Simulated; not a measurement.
Worked example: self-consistent single point of ZrO2 (I4mm, 3 atoms in the cell) in the unnamed code.

Method of the run: PBE, PAW files (plane waves; the unnamed code).

```
CELL_PARAMETERS angstrom
      0.00000     2.55773     2.55773
      2.55773     0.00000     2.55773
      2.55773     2.55773     0.00000
ATOMIC_POSITIONS crystal
  Zr 0.00977 0.00977 0.99023
  O  0.25000 0.25000 0.25000
  O  0.75000 0.75000 0.75000
```

Reference input (self-consistent single point, DFT, PBE, plane waves, PAW files): basis.ecutwfc = 420 eV; kpoints.mp_grid.grid = 8 8 8; hamiltonian.xc = pbe; hamiltonian.pseudopotentials = {kind: paw} (the program's default PAW files); scf.occupations.method = fermi_dirac; scf.occupations.width = 0.01 eV. This run's input differs from it in these lines:

Input for the unnamed code:
```diff
@@ -12,3 +12,3 @@
 kpoints:
-  mp_grid: { grid: [8, 8, 8] }
+  mp_grid: { grid: [7, 7, 7] }
 hamiltonian:
```

Output, abridged:

```
SCF iter   1: F=—  HF=-5323.924469 eV  |F-HF|=—  |Δ(HF+E_count)|=         —  Δρ=5.78e-2  dr2=1.11e0  ethr=3.10e-3  ⟨swp⟩=6.0  Hψ=3088  notcnv=0
all-band conjugate gradients solve this SCF's bands
preconditioner: auto → none
SCF iter   2: F=—  HF=-5323.809784 eV  |F-HF|=—  |Δ(HF+E_count)|=   1.15e-1  Δρ=2.51e-2  dr2=1.32e-1  ethr=3.10e-3  ⟨swp⟩=3.0  Hψ=1431  notcnv=0
SCF iter   3: F=—  HF=-5323.846235 eV  |F-HF|=—  |Δ(HF+E_count)|=   3.65e-2  Δρ=6.09e-3  dr2=1.20e-2  ethr=5.52e-4  ⟨swp⟩=2.0  Hψ=800  notcnv=0
SCF iter   4: F=—  HF=-5323.849030 eV  |F-HF|=—  |Δ(HF+E_count)|=   2.79e-3  Δρ=5.20e-4  dr2=3.89e-5  ethr=5.01e-5  ⟨swp⟩=2.4  Hψ=1055  notcnv=0
SCF iter   5: F=—  HF=-5323.849146 eV  |F-HF|=—  |Δ(HF+E_count)|=   1.15e-4  Δρ=1.23e-4  dr2=1.38e-6  ethr=1.62e-7  ⟨swp⟩=2.1  Hψ=1073  notcnv=0
SCF iter   6: F=-5323.849148 eV  HF=-5323.849148 eV  |F-HF|=5.23e-9  |Δ(HF+E_count)|=   2.36e-6  Δρ=7.44e-6  dr2=1.35e-8  ethr=4.17e-10  ⟨swp⟩=6.2  Hψ=3116  notcnv=0
SCF 1 converged in 6 iterations: F = -5323.849148 eV  dr2 = 1.35e-8
Free energy (F): -5323.849148 eV
Internal energy: -5323.849148 eV  (E = F + TS)
E sigma→0 (E₀):  -5323.849148 eV
Fermi energy:    13.493022 eV
--- Forces (eV/Å), atoms counted from 1 ---
  atom   1  Zr     0.00000000     0.00000000    -0.21145184
  atom   2  O     -0.00000000    -0.00000000     0.10573604
  atom   3  O     -0.00000000     0.00000000     0.10573604
--- Stress (GPa, compression-positive) ---
        0.314952       0.000000       0.000000
        0.000000       0.314952       0.000000
        0.000000       0.000000       0.308771
  P = ⅓ Tr σ = 0.3129 GPa (3.129 kbar)
  The stress holds the Pulay correction. Without it, at fixed plane waves, as pw.x and ABINIT print it: P = -0.1003 GPa
```

The run converged in 6 iterations. Against the reference run the free energy is nearly the same (within 1 meV/atom), the pressure stays at 0.31 GPa, the largest force stays at 0.211 eV/Å and the gap on the mesh goes from 3.313 to 3.400 eV.

The starting cell has typed, rounded lattice constants, without a prior relaxation at this level. Its lattice was rescaled by up to half a per cent. One atom was moved a little off its site on purpose. The unnamed code's pressure includes its estimate of the finite-basis (Pulay) stress. Another mesh or the band path of this cell gives a smaller gap, so this value is not converged in the mesh.
